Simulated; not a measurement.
# How many bands does the GW gap of BaNaBiWO6 (F-43m) need?, part 2 of 2

Wanted: a G0W0 gap for BaNaBiWO6 (F-43m) that is converged in bands and cutoff, or an estimate of the limit.

G0W0 on PBE, plane waves, PAW; PAW set soft_1. Known limits of the many-body steps: not at the basis limit; no spin-orbit coupling; coarse k mesh.

So far. Step 4 (861 empty bands, screening to 180 eV): Against the run with 4×4×4 mesh, 400 empty bands, screening to 108 eV, PAW set soft_1 files, the gap moves by +0.15 eV.

## 5. Changing the k mesh: 2×2×2 mesh, 400 empty bands, screening to 108 eV, PAW set soft_1 files

Only the mesh changes. It samples the long-range screening, which converges on its own terms. Bands and cutoff differ from the step before, so it is read against an earlier run that matches them.

input.yaml reads:

```yaml
crystal:
  lattice:
    - [0.0, 4.28260784, 4.28260784]
    - [4.28260784, 0.0, 4.28260784]
    - [4.28260784, 4.28260784, 0.0]
  atoms:
    - { symbol: Na, position: [0.75, 0.75, 0.75] }
    - { symbol: Ba, position: [0.25, 0.25, 0.25] }
    - { symbol: Bi, position: [0.0, 0.0, 0.0] }
    - { symbol: W, position: [0.5, 0.5, 0.5] }
    - { symbol: O, position: [0.7261785325, 0.2738214675, 0.2738214675] }
    - { symbol: O, position: [0.2738214675, 0.7261785325, 0.7261785325] }
    - { symbol: O, position: [0.7261785325, 0.7261785325, 0.2738214675] }
    - { symbol: O, position: [0.2738214675, 0.2738214675, 0.7261785325] }
    - { symbol: O, position: [0.2738214675, 0.7261785325, 0.2738214675] }
    - { symbol: O, position: [0.7261785325, 0.2738214675, 0.7261785325] }
kpoints:
  mp_grid: { grid: [2, 2, 2] }
hamiltonian:
  xc: pbe
  pseudopotentials: { kind: paw, paw: { folder: soft_1 } }
scf:
  occupations: { method: fixed }
gw:
  n_empty_bands: 400
  ecut_chi: 108
  qp_bands: [v3, c3]
  qp_kpoints: band_edges
  screening: { model: contour_deformation }
```

Command:

```console
> dft run input.yaml --threads 2 --pin off --max-ram 92160MiB --backend cuda --events-out ev --progress --plain --runs-dir out --devices 1 --max-vram 13GiB
```

Numbers of over 12 decimals in the logs are rounded to 6 here.

What it wrote:

```text
GPUs: using 1 of 1 available (devices: 1).
[...]
GPU FFT provider: cuFFT
GPU libraries: cuBLAS 13.8.2, cuFFT 12.4.0, cuSOLVER 12.3.4
Crystal: 10 atoms, lattice volume = 157.092 Å³
Basis set: ecut = 420 eV, 3119 PW (Γ)
Bands: 52, of which v1, the nominal top of the filled ones, is band 42 counted from 1 (41 counted from 0)
Symmetry: 24 space group operations
[...]
k-points: 3 of 8
[...]
1    41      7.3054   -25.4255     5.0403   -20.0928  0.7008     7.0109     7.0130  root
[...]
2    42      7.5335   -25.7245     4.9723   -20.4969  0.7036     7.2767     7.2782  root
     2    43     10.5820   -13.7818    -4.6095   -19.0576  0.7601    11.2570    11.2483  root
     2    44     11.5138   -16.6981    -4.5645   -22.1349  0.7328    12.4041    12.3862  root
     2    45     11.5138   -16.6981    -4.5645   -22.1349  0.7328    12.4041    12.3862  root
[key lines of the parts left out:]
SCF converged after 11 iterations
Free energy (F): -33631.226467 eV
Fermi energy:    8.373991 eV
```

It took 12 s on 1 × NVIDIA H100 80GB HBM3 (shared by 6 runs) with 2 threads of AMD EPYC 7R13 (Zen 3), shared host; peak memory 1.3 GiB.

This step gave:

```yaml
bands_summed: 442
rpa_eps_infinity_on_this_mesh_eigenvalues: 7.361, 7.361, 7.361
plane_waves_in_the_screening_matrix: 411
g0w0_gap_on_the_mesh: 2.682 eV
k_of_the_valence_top: 0, 0, -0.5
k_of_the_conduction_bottom: 0, 0, -0.5
starting_gap_on_the_mesh: 1.980 eV
least_direct_g0w0_gap_on_the_computed_points: 2.682 eV
```

Against the run with 4×4×4 mesh, 400 empty bands, screening to 108 eV, PAW set soft_1 files, the gap moves by −0.12 eV, while the start moved by −0.03 eV.

## 6. Changing the frequency model: 4×4×4 mesh, 861 empty bands, screening to 180 eV, plasmon pole, PAW set soft_1 files

A plasmon pole stands in for the full frequency dependence of the screening; this run shows what that costs in accuracy. Bands and cutoff differ from the step before, so it is read against an earlier run that matches them.

input.yaml: that of step 5 with these lines changed.

```diff
@@ -17,3 +17,3 @@
 kpoints:
-  mp_grid: { grid: [2, 2, 2] }
+  mp_grid: { grid: [4, 4, 4] }
 hamiltonian:
@@ -24,6 +24,6 @@
 gw:
-  n_empty_bands: 400
-  ecut_chi: 108
+  n_empty_bands: 861
+  ecut_chi: 180.0
   qp_bands: [v3, c3]
   qp_kpoints: band_edges
-  screening: { model: contour_deformation }
+  screening: { model: godby_needs }
```

What it wrote:

```text
GPUs: using 1 of 1 available (devices: 1).
[...]
GPU FFT provider: cuFFT
GPU libraries: cuBLAS 13.8.2, cuFFT 12.4.0, cuSOLVER 12.3.4
Crystal: 10 atoms, lattice volume = 157.092 Å³
Basis set: ecut = 420 eV, 3119 PW (Γ)
Bands: 52, of which v1, the nominal top of the filled ones, is band 42 counted from 1 (41 counted from 0)
Symmetry: 24 space group operations
[...]
k-points: 8 of 64 (time reversal used)
[...]
1    41      7.4062   -25.5736     4.7665   -20.3767  0.7521     6.9745     6.9757  root
[...]
7    42      7.4230   -25.6693     3.4281   -21.8881  0.7727     7.0693     7.0699  root
     7    43     10.8447   -14.5387    -4.3449   -19.5936  0.7957    11.5568    11.5546  root
     7    44     11.0259   -15.5334    -4.3072   -20.6146  0.7893    11.8021    11.7999  root
     7    45     11.5072   -16.6985    -4.5311   -22.1296  0.7809    12.4107    12.4072  root
[key lines of the parts left out:]
SCF converged after 11 iterations
Free energy (F): -33631.451809 eV
Fermi energy:    8.341269 eV
```

Elapsed: 92 s, on 1 × NVIDIA H100 80GB HBM3 (shared by 6 runs) with 2 threads; peak memory 6.1 GiB; 2.6 min of CPU time.

This step gave:

| Quantity | Value |
| --- | --- |
| bands summed | 903 |
| plasmon-pole fit frequency | 27.15 eV |
| RPA ε∞ on this mesh (eigenvalues) | 5.481, 5.481, 5.481 |
| plane waves in the screening matrix | 869 |
| G0W0 gap on the mesh | 2.866 eV |
| k of the valence top | 0, 0, -0.5 |
| k of the conduction bottom | 0, 0, -0.5 |
| starting gap on the mesh | 2.013 eV |
| least direct G0W0 gap on the computed points | 2.866 eV |

Against the run with 4×4×4 mesh, 861 empty bands, screening to 180 eV, PAW set soft_1 files, the gap moves by −0.08 eV.

## 7. Changing the files and raising the bands: 4×4×4 mesh, 1276 empty bands, screening to 234 eV, hard PAW files

Other atomic data (hard PAW) test the pseudisation: the cutoff goes from 420 to 930 eV and the valence electrons from 84 to 106, which opens shells that were frozen. Bands and screening cutoff change too, so the step is no clean test of the files.

This step: G0W0 on PBE, plane waves, PAW.

input.yaml: that of step 6 with these lines changed.

```diff
@@ -20,3 +20,3 @@
   xc: pbe
-  pseudopotentials: { kind: paw, paw: { folder: soft_1 } }
+  pseudopotentials: { kind: paw, source: dft }
 scf:
@@ -24,6 +24,6 @@
 gw:
-  n_empty_bands: 861
-  ecut_chi: 180.0
+  n_empty_bands: 1276
+  ecut_chi: 234.0
   qp_bands: [v3, c3]
   qp_kpoints: band_edges
-  screening: { model: godby_needs }
+  screening: { model: contour_deformation }
```

What it wrote:

```text
GPUs: using 1 of 1 available (devices: 1).
[...]
GPU FFT provider: cuFFT
GPU libraries: cuBLAS 13.8.2, cuFFT 12.4.0, cuSOLVER 12.3.4
Crystal: 10 atoms, lattice volume = 157.092 Å³
Basis set: ecut = 930 eV, 10081 PW (Γ)
Bands: 64, of which v1, the nominal top of the filled ones, is band 53 counted from 1 (52 counted from 0)
Symmetry: 24 space group operations
[...]
k-points: 8 of 64 (time reversal used)
[...]
1    52      8.2450   -25.5759     4.4943   -20.3743  0.7033     7.5263     7.5377  root
[...]
7    53      8.2661   -25.7114     3.1400   -21.9274  0.7358     7.6148     7.6222  root
     7    54     11.6899   -14.5041    -4.6173   -19.5629  0.7587    12.1344    12.1314  root
     7    55     11.8708   -15.4975    -4.6144   -20.5835  0.7499    12.3459    12.3424  root
     7    56     12.3546   -16.6609    -4.9024   -22.1006  0.7332    12.8975    12.8919  root
[key lines of the parts left out:]
SCF converged after 11 iterations
Free energy (F): -44785.730909 eV
Fermi energy:    9.186076 eV
```

The job ended after 2.2 min (1 × NVIDIA H100 80GB HBM3 (shared by 6 runs) with 2 threads; peak memory 6.2 GiB; 3.3 min of CPU time).

Numbers from this step:

* bands summed: 1329
* RPA ε∞ on this mesh (eigenvalues): 5.479, 5.479, 5.479
* plane waves in the screening matrix: 1243
* G0W0 gap on the mesh: 2.971 eV
* k of the valence top: 0, 0, -0.5
* k of the conduction bottom: 0, 0, -0.5
* starting gap on the mesh: 2.010 eV
* least direct G0W0 gap on the computed points: 2.971 eV

Against the run with 4×4×4 mesh, 861 empty bands, screening to 180 eV, PAW set soft_1 files, the gap moves by +0.020 eV.

## 8. The runs together

Times are wall times on 1 × NVIDIA H100 80GB HBM3 (shared by 6 runs) with 2 threads of AMD EPYC 7R13 (Zen 3), shared host, good to a factor of about two.

```
 mesh           files            frequency  bands summed  cutoff (eV)  start (eV)  G0W0 (eV)     time  host memory (GiB)
4×4×4  PAW set soft_1  contour deformation           183           54       2.013      2.752     15 s                1.2
4×4×4  PAW set soft_1  contour deformation           442          108       2.013      2.799     22 s                1.7
4×4×4  PAW set soft_1  contour deformation           903          180       2.013      2.951     56 s                2.8
2×2×2  PAW set soft_1  contour deformation           442          108       1.980      2.682     12 s                1.3
4×4×4  PAW set soft_1         plasmon pole           903          180       2.013      2.866     92 s                6.1
4×4×4        hard PAW  contour deformation          1329          234       2.010      2.971  2.2 min                6.2
```

The parts of the quasiparticle energy at the two band edges (eV; QP = start + Σx + Σc − Vxc):

```
      run               edge  start      Σx     Σc     Vxc     Z     QP
183 bands        valence top   8.34  -25.42   3.39  -22.28  0.76   8.60
183 bands  conduction bottom  10.35  -13.31  -3.70  -18.00  0.78  11.35
442 bands        valence top   8.34  -25.42   3.02  -22.28  0.75   8.22
442 bands  conduction bottom  10.35  -13.31  -4.03  -18.00  0.78  11.02
903 bands        valence top   8.34  -25.42   2.70  -22.28  0.75   7.91
903 bands  conduction bottom  10.35  -13.31  -4.19  -18.00  0.78  10.86
```

## 9. Summary of results

| Property | Result |
| --- | --- |
| 183 bands, 54 eV | 2.752 eV |
| 442 bands, 108 eV | 2.799 eV |
| 903 bands, 180 eV | 2.951 eV |
| estimated limit in bands and cutoff | 3.10 eV |
| mesh and start | 4×4×4, PBE |

In words: A line in one over the bands through the two highest rungs gives 3.10 eV, +0.15 eV from the top rung; the pair below gives 2.83 eV, so the estimate is still climbing. The rungs stand 0.34 eV (183 bands), 0.30 eV (442 bands) and 0.15 eV (903 bands) from it. From 183 to 903 bands the gap moves by +0.20 eV while the time grows 3.8-fold. Σc changes by −0.69 eV at the valence top and −0.49 eV at the conduction bottom, so the levels themselves move more than the gap between them. On the 2×2×2 mesh in place of 4×4×4 the gap differs by −0.12 eV, of which −0.03 eV is already in the start. The plasmon-pole model gives −0.08 eV against contour deformation, 9 % of the correction, and saved no time in this program. With hard PAW files and 1329 bands the gap is 2.97 eV; the line for the PAW set soft_1 files gives 3.00 eV at that count, a difference of −0.03 eV that holds the line's own error too. Where an edge is built on 6p states of lead, bismuth or thallium, scalar-relativistic gaps usually stand too wide, by a few tenths to over one eV. The many-body steps are scalar-relativistic: spin-orbit coupling is not in them.

[Paths, hosts, dates, memory and timing lines, banners, echoed tables and standing remarks are left out of the program output.]

[Logs are printed without paths, hosts, clocks, repeated set-up lines and the standing remarks that a program may print on its own settings, such as how far it seeks lower states.]

[Runs of the session that timed out or met a known fault of the program may be left out.]

[Cells called generated may have been cut or substituted from an entry of the Crystallography Open Database or the Materials Project.]

[Hosts, paths, dates, database ids (printed as entryN), source tags and the programs' standing remarks are cut or masked in the printed files.]
